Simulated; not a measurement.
# What ZrSnO3 in Imma, a phase reached by a soft mode distorts into, part 3 of 3

Which phase does ZrSnO3 in Imma, a phase reached by a soft mode fall into along its unstable mode, and how much energy does it gain?

DFT PBEsol, scalar-relativistic, plane waves, PAW; PAW set soft_1.

So far. Step 5 (Energy along the mode, all amplitudes (two of the runs …): The lowest of the steps tried is at 0.32 Å, 16.0 meV/atom below the parent; the bottom of the well need not coincide with a step. Step 7 (The new phase in its own primitive cell): The largest force component left is 0.70 meV/Å and the pressure is 0.000 GPa, within the tolerances set. The cell now holds 14.17 Å³/atom.

The structure was built from a prototype and need not be the compound's stable phase.

## Step 8: Modes of the new phase

A relaxed structure may still be a saddle point, so its zone-centre modes are computed. The response to a homogeneous field gives the Born charges and the dielectric tensor.

The input, input.yaml:

```yaml
crystal:
  lattice:
    - [-4.0286273752, 2.9747140484, 2.9565524677]
    - [4.0286273752, -2.9747140484, 2.9565524677]
    - [4.0286273752, 2.9747140484, -2.9565524677]
  atoms:
    - { symbol: Sn, position: [0.0332845768, 0.809697997, 0.7235865798] }
    - { symbol: Sn, position: [0.0861114172, 0.309697997, 0.2764134202] }
    - { symbol: Zr, position: [0.4984302633, 0.4984302633, 0.0] }
    - { symbol: Zr, position: [0.4984302633, 0.9984302633, 0.5] }
    - { symbol: O, position: [0.4743786109, 0.1768789993, 0.7974996116] }
    - { symbol: O, position: [0.3793793876, 0.6768789993, 0.2025003884] }
    - { symbol: O, position: [0.4339826667, 0.2402618966, 0.2704170166] }
    - { symbol: O, position: [0.4339826667, 0.6635656501, 0.6937207701] }
    - { symbol: O, position: [0.96984488, 0.1635656501, 0.7295829834] }
    - { symbol: O, position: [0.96984488, 0.7402618966, 0.3062792299] }
kpoints:
  mp_grid: { grid: [8, 8, 8] }
hamiltonian:
  xc: pbesol
  pseudopotentials: { kind: paw, paw: { folder: soft_1 }, xc_functional: pbe }
scf:
  occupations: { method: fixed }
output:
  eigenvalues: true
phonons:
  method: dfpt
  dielectric: true
  rigid_motions: translations
```

On the command line:

```
dft run input.yaml --threads 8 --pin off --max-ram 16384MiB --backend cpu --events-out ev --progress --plain --runs-dir out
```

Numbers of over 12 decimals in the logs are rounded to 6 here.

Output:

```text
[...]
Crystal: 10 atoms, lattice volume = 141.725 Å³
Basis set: ecut = 420 eV, 2761 PW (Γ), exchange–correlation on 80×80×80 points (8 copies of the dense FFT grid, shifted against one another)
Bands: 54, of which v1, the nominal top of the filled ones, is band 44 counted from 1 (43 counted from 0)
Symmetry: 4 space group operations
k-points: 260 of 512 (irreducible under 1 space group operation, time reversal used)
[...]
SCF iter   1: F=—  HF=-23532.466320 eV  |F-HF|=—  |Δ(HF+E_count)|=         —  Δρ=4.89e-2  dr2=3.13e0  ethr=3.10e-3  ⟨swp⟩=5.0  Hψ=47520  notcnv=0  defer=2009
[...]
SCF iter  12: F=-23531.824419 eV  HF=-23531.824419 eV  |F-HF|=6.91e-11  |Δ(HF+E_count)|=  1.75e-10  Δρ=2.82e-7  dr2=1.00e-10  ethr=1.00e-12  ⟨swp⟩=14.5  Hψ=87223  notcnv=0
SCF 1 converged in 12 iterations: F = -23531.824419 eV  dr2 = 1.00e-10
[...]
NSCF: frozen V_eff on 4 k-points
[...]
Bands: 45, of which v1, the nominal top of the filled ones, is band 44 counted from 1 (43 counted from 0)
k-points: 94 of 512 (time reversal used)
[...]
Eigensolver: Dense (94 Hₖ)
SCF iter   1: F=—  HF=-23531.684237 eV  |F-HF|=—  |Δ(HF+E_count)|=         —  Δρ=4.90e-4  dr2=8.98e-5  ethr=1.00e-1
[...]
SCF iter   5: F=-23531.684353 eV  HF=-23531.684353 eV  |F-HF|=3.11e-8  |Δ(HF+E_count)|=   1.04e-7  Δρ=6.86e-6  dr2=5.36e-8  ethr=2.45e-10
SCF 1 converged in 5 iterations: F = -23531.684353 eV  dr2 = 5.36e-8
[...]
SCF converged after 12 iterations
Free energy (F): -23531.824419 eV
[...]
Internal energy: -23531.824419 eV  (E = F + TS)
E sigma→0 (E₀):  -23531.824419 eV
Fermi energy:    9.931353 eV
[...]
--- Band table (eV; the first three rows and the last of 260) ---
  k-point 0: bands = [... 40 lower, 8.1695, 8.4891, 8.5429, 8.6063, 12.5828, 13.2498, 13.5618, 14.4206, ... 6 higher]
  k-point 1: bands = [... 40 lower, 8.0814, 8.4341, 8.4757, 8.7024, 12.7098, 13.2003, 13.5176, 14.3556, ... 6 higher]
  k-point 2: bands = [... 40 lower, 8.0574, 8.2923, 8.4323, 8.9114, 12.9330, 13.1781, 13.4852, 13.9181, ... 6 higher]
  k-point 259: bands = [... 40 lower, 8.0454, 8.3774, 9.5478, 9.9314, 12.3029, 13.4893, 13.6098, 13.7148, ... 6 higher]
[...]
ASR residual: 2.174e-4 → 0.000e0 eV/Å²; symmetrization residual: 4.481e-6 eV/Å²
[...]
ε∞ (high-frequency dielectric tensor):
        6.488790     0.000000     0.000000
        0.000000     6.299708     0.000000
        0.000000     0.000000     5.939490
  ε⁰ (static dielectric tensor: ions relaxed, cell fixed):
       74.124879     0.000000     0.000000
        0.000000    35.728205    -0.000000
        0.000000    -0.000000    22.243722
  ε⁰ − ε∞ (ionic part):
       67.636089     0.000000     0.000000
        0.000000    29.428496    -0.000000
        0.000000    -0.000000    16.304232
[...]
Born effective charges Z* (e; rows j = field, columns β = displacement):
    site 0:
         3.61703    0.00000    0.00000
         0.00000    3.08019   -0.03337
         0.00000    0.06788    3.07701
    site 1:
         3.61703    0.00000    0.00000
         0.00000    3.08019    0.03337
         0.00000   -0.06788    3.07701
    site 2:
         5.93618    0.61118    0.00000
         0.75510    5.99235   -0.00000
         0.00000   -0.00000    5.31895
    site 3:
         5.93618   -0.61118    0.00000
        -0.75510    5.99235   -0.00000
         0.00000   -0.00000    5.31895
    site 4:
        -4.37183    0.00000    0.00000
         0.00000   -1.87592   -0.48258
         0.00000   -0.19297   -2.67600
    site 5:
        -4.37183    0.00000    0.00000
         0.00000   -1.87592    0.48258
         0.00000    0.19297   -2.67600
    site 6:
        -2.59069    0.55768    0.09369
         0.50778   -3.59831    1.03140
        -0.01819    0.96319   -2.85998
    site 7:
        -2.59069   -0.55768   -0.09369
        -0.50778   -3.59831    1.03140
         0.01819    0.96319   -2.85998
    site 8:
        -2.59069    0.55768   -0.09369
         0.50778   -3.59831   -1.03140
         0.01819   -0.96319   -2.85998
    site 9:
        -2.59069   -0.55768    0.09369
        -0.50778   -3.59831   -1.03140
        -0.01819   -0.96319   -2.85998
  Z* charge neutrality: 1.381e-2 e pre-enforcement
[...]
optical modes at Γ without the LO–TO term, one row a degenerate level:
      ω (cm⁻¹)  modes    IR ((D/Å)²/amu)
         76.12      1             0.0000
[...]
optical modes at Γ + LO–TO along q̂ = [1.0000, 0.0000, 0.0000]:
      ω (cm⁻¹)  modes    IR ((D/Å)²/amu)
[...]
optical modes at Γ + LO–TO along q̂ = [0.0000, 1.0000, 0.0000]:
      ω (cm⁻¹)  modes    IR ((D/Å)²/amu)
[...]
optical modes at Γ + LO–TO along q̂ = [0.0000, 0.0000, 1.0000]:
      ω (cm⁻¹)  modes    IR ((D/Å)²/amu)
[...]
309.97      1             0.0000
        312.60      1             2.5473
        315.14      1             0.5374
        325.53      1             0.0483
        389.31      1             0.1679
        459.99      1            16.3519
        484.50      1            43.8203
        504.26      1            39.0094
        531.26      1             0.0000
        543.05      1             1.4000
        624.03      1            73.8935
        759.18      1             0.0000
```

It took 5.1 min on 8 threads of Intel Xeon 6975P-C (Granite Rapids), shared host; peak memory 7.6 GiB.

Numbers from this step:

| Quantity | Value |
| --- | --- |
| sum-rule residual before enforcement | 2.17e-4 eV/Å² |
| miss of the charge sum rule | 0.01381 e |
| estimated error of the dielectric tensor | 0.02825 |
| estimated error of the Born charges | 0.02732 e |
| point group | mm2 |
| highest optical mode at the zone centre (no LO-TO term) | 759.2 cm⁻¹ |
| lowest optical zone-centre mode | 76.12 cm⁻¹ |
| mean high-frequency dielectric constant | 6.243 |
| largest Born charge (third of the trace) | 5.749 e |
| mean static dielectric constant | 44.03 |
| top of the zone-centre spectrum with the field | 759.2 cm⁻¹ |

Without the LO-TO term. Patterns of degenerate modes are one choice out of their space. The modes at Γ (shares of kinetic energy by element, %):

| mode | frequency (cm⁻¹) | symmetry | Sn % | Zr % | O % |
| --- | --- | --- | --- | --- | --- |
| 1 | 0.0 | acoustic | 46 | 35 | 19 |
| 2 | 0.0 | acoustic | 46 | 35 | 19 |
| 3 | 0.0 | acoustic | 46 | 35 | 19 |
| 4 | 76.1 | A2 | 85 | 10 | 5 |
| 5 | 76.4 | B1 | 39 | 15 | 47 |
| 6 | 89.3 | A1 | 96 | 0 | 4 |
| 7 | 90.1 | B2 | 66 | 11 | 23 |
| 8 | 150.9 | B2 | 59 | 20 | 20 |
| 9 | 163.1 | A1 | 21 | 9 | 71 |
| 10 | 177.2 | B1 | 8 | 36 | 56 |
| 11 | 185.3 | A1 | 28 | 42 | 30 |
| 12 | 199.0 | B2 | 14 | 5 | 81 |
| 13 | 220.1 | B2 | 4 | 41 | 56 |
| 14 | 223.7 | B1 | 1 | 39 | 60 |
| 15 | 237.0 | A2 | 1 | 51 | 48 |
| 16 | 246.8 | B1 | 6 | 58 | 36 |
| 17 | 268.6 | A2 | 13 | 32 | 55 |
| 18 | 269.0 | B2 | 1 | 5 | 94 |
| 19 | 288.2 | A1 | 6 | 9 | 85 |
| 20 | 310.0 | A2 | 0 | 2 | 98 |
| 21 | 312.6 | B2 | 7 | 79 | 14 |
| 22 | 324.6 | A1 | 0 | 1 | 99 |
| 23 | 339.4 | A1 | 3 | 3 | 95 |
| 24 | 389.3 | B2 | 3 | 0 | 96 |
| 25 | 484.5 | B2 | 0 | 4 | 96 |
| 26 | 504.3 | B1 | 0 | 7 | 93 |
| 27 | 525.6 | A1 | 0 | 3 | 97 |
| 28 | 531.3 | A2 | 0 | 6 | 94 |
| 29 | 543.0 | B1 | 0 | 10 | 90 |
| 30 | 759.2 | A2 | 0 | 0 | 100 |

Displacements in mode 4 (76.1 cm⁻¹), the largest set to 1:
```
Sn1 -1.00  0.00  0.00
Sn2  1.00  0.00  0.00
Zr3  0.00  0.00 -0.39
Zr4  0.00  0.00  0.39
O5  -0.11  0.00  0.00
O6   0.11  0.00  0.00
O7   0.41  0.07  0.15
O8   0.41 -0.07 -0.15
O9  -0.41 -0.07  0.15
O10 -0.41  0.07 -0.15
```

Displacements in mode 5 (76.4 cm⁻¹), the largest set to 1:
```
Sn1  0.63  0.00  0.00
Sn2  0.63  0.00  0.00
Zr3 -0.38  0.24  0.00
Zr4 -0.38 -0.24  0.00
O5  -0.55  0.00  0.00
O6  -0.55  0.00  0.00
O7  -1.00 -0.63 -0.50
O8  -1.00  0.63  0.50
O9  -1.00 -0.63  0.50
O10 -1.00  0.63 -0.50
```

Optical modes at the zone centre, without and with the macroscopic field of the longitudinal modes; each column is sorted by frequency, so a row need not hold one and the same mode. Modes with and without the field, by row:

```csv
rank among optical modes,no field (cm⁻¹),"q along (1, 0, 0) (cm⁻¹)","q along (0, 1, 0) (cm⁻¹)","q along (0, 0, 1) (cm⁻¹)"
1,76.1,76.1,76.1,76.1
2,76.4,89.3,76.4,76.4
3,89.3,90.1,89.3,90.1
4,90.1,117.4,99.7,91
5,150.9,150.9,157.5,150.9
6,163.1,163.1,163.1,170.3
7,177.2,180.9,177.2,177.2
8,185.3,185.3,185.3,191.1
9,199,199,199.5,199
10,220.1,220.1,223.7,220.1
11,223.7,237,237,223.7
12,237,241.9,242.2,237
13,246.8,268.6,246.8,246.8
14,268.6,269,268.6,268.6
15,269,288.2,288.2,269
16,288.2,310,309.5,310
17,310,312.6,310,312.6
18,312.6,324.6,324.6,315.1
19,324.6,339.4,339.4,325.5
20,339.4,378,374.9,389.3
21,389.3,389.3,390.5,460
22,484.5,484.5,504.3,484.5
23,504.3,525.6,525.6,504.3
24,525.6,531.3,531.3,531.3
25,531.3,541.6,543,543
26,543,656.9,654.7,624
27,759.2,759.2,759.2,759.2
```

Born charge (rows field, columns displacement) (e), principal values of the symmetric part by kind of site:

```csv
atom,atoms with these values,low,middle,high,mean
Sn1,2,3.06,3.10,3.62,3.26
Zr3,2,5.28,5.32,6.65,5.75
O5,2,-4.37,-2.80,-1.75,-2.97
O7,4,-4.39,-2.70,-1.96,-3.02
```

In full for Sn1:

```
 3.62  0.00  0.00
 0.00  3.08 -0.03
 0.00  0.07  3.08
```

High-frequency dielectric tensor:

```
6.49 0.00 0.00
0.00 6.30 0.00
0.00 0.00 5.94
```

Static dielectric tensor (ions relaxed, fixed cell):

```
74.12  0.00  0.00
 0.00 35.73  0.00
 0.00  0.00 22.24
```

Transverse modes. Lines of the infrared spectrum (strongest = 100):

```
position (cm⁻¹)  lines merged  relative intensity
             76             2                  41
             89             1                 1.1
             90             1                 9.3
            151             1                  11
            163             1                  11
            177             1                 8.8
            185             1                 5.7
            199             1                 2.2
            220             1                  63
            224             1                 100
            237             1                 0.0
            247             1                  27
            269             2                  70
            288             1                  86
            310             1                 0.0
            313             1                 5.8
            325             1                 2.6
            339             1                  64
            389             1                 0.4
            484             1                  99
            504             1                  88
            526             1                  36
            531             1                 0.0
            543             1                 3.2
            759             1                 0.0
```

Before it was imposed, the acoustic sum rule was missed by 2.2e-4 eV/Å² and the charge sum rule by 0.014 e. Small misses are needed for a sound result but don't prove that mesh and cutoff are converged. The lowest optical mode is real, 76.1 cm⁻¹.

## Step 9: The phases reached

The phases reached along the modes that were followed are set side by side.

Energies are those of the first relaxation, on the mesh of the frozen mode; space group, volume and gap are those of the last relaxation. Phases, by row:

```
          mode frozen in  space group  energy from parent (meV/atom)  volume (Å³/atom)  gap on mesh (eV)  lowest zone-centre optical mode (cm⁻¹)  largest shift (Å)
                  parent         Imma                              0             13.79             1.302                                       –                  –
q = (0, 0, 0), 121i cm⁻¹         Ima2                         -52.16             14.17             2.372                                    76.1                0.5
```

## Step 10: Outcome

```yaml
unstable_mode_of_the_parent: q = (0, 0, 0), 121i cm⁻¹
depth_at_the_lowest_point_sampled: 16.0 meV/atom
largest_atomic_shift_at_that_point: 0.32 Å
space_group_reached_within_0p01_a: Ima2
energy_gained_over_the_parent_first_relaxation_on_the_mesh_of_the_frozen_mode: 52.2 meV/atom
volume_per_atom_phase_reached: 14.2 Å³
gap_on_the_k_mesh_phase_reached: 2.37 eV
lowest_optical_zone_centre_mode_phase_reached: 76.1 cm⁻¹
highest_optical_mode_at_the_zone_centre_no_lo_to_term_phase_reached: 759 cm⁻¹
```

In words: Along this mode the structure falls into Ima2, 52.2 meV/atom below the parent. At the parent's cell the well is 16.04 meV/atom deep on the steps tried, with its lowest point at a shift of 0.32 Å. Relaxing atoms and cell changes the gain by +36.12 meV/atom against the lowest step (energies at zero smearing). Most of the total comes from this relaxation. The new phase has no imaginary mode at the zone centre of its cell; other wavevectors were not checked. Each path keeps the symmetry of its pattern, so a lower phase may lie along a pattern not tried. Spin-orbit coupling is left out, which can matter for the heavy elements here. The PAW files were made for PBE and serve the other functionals too. The starting cell was built on a prototype and not taken from a measurement, so the phase need not exist.

[Logs are printed without paths, hosts, clocks, repeated set-up lines and the standing remarks that a program may print on its own settings, such as how far it seeks lower states.]

[Hosts, paths, dates, database ids (printed as entryN), source tags and the programs' standing remarks are cut or masked in the printed files.]
